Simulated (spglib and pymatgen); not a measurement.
Space group Pbam (No. 55); a = 7.773 Å, b = 17.480 Å, c = 3.521 Å, α = β = γ = 90.00°

```
atom  site  symmetry       x       y       z
----  ----  --------  ------  ------  ------
Lu      4g       ..m  0.3851  0.4118  0.0000
Lu      4g       ..m  0.2543  0.2210  0.0000
Lu      2c     ..2/m  0.0000  0.5000  0.0000
In      4h       ..m  0.2063  0.0682  0.5000
In      4h       ..m  0.0747  0.3481  0.5000
Ni      4h       ..m  0.4730  0.3041  0.5000
```

Question: Do the factor-group analysis of the Γ-point phonons.

Answer: Point group mmm, 22 atoms in the primitive cell, 66 modes. Γ = 10Ag + 10B1g + 5B2g + 5B3g + 6Au + 6B1u + 12B2u + 12B3u. Acoustic: B1u + B2u + B3u. IR active: 5B1u + 11B2u + 11B3u. Raman active: 10Ag + 10B1g + 5B2g + 5B3g. Silent: 6Au. (Labels as in phonopy's character tables, standard setting.)

The structure is the DFT-relaxed one (GGA, GGA+U or r2SCAN) of Materials Project entry mp-646321. (spglib and pymatgen; tolerance 0.01 Å.)
